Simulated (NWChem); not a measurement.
```
          SMILES  formula       geometry optimised at
-  -------------  -------  --------------------------
A  C1OC[SiH2]C=1  C3H6OSi  B3LYP/6-31G* (spherical d)
B           CBOC   C2H7BO               PBE0/def2-SVP
C         CB(C)O   C2H7BO               PBE0/def2-SVP
D           BOCC   C2H7BO               PBE0/def2-SVP
```

Task: Rank by dipole moment, lowest first, as NWChem gives it at CAM-B3LYP/def2-SVP. Flexible species stand in one conformer each, which need not be the lowest.

Result: A (0.34 D), B (1.14 D), C (1.49 D), D (1.88 D)
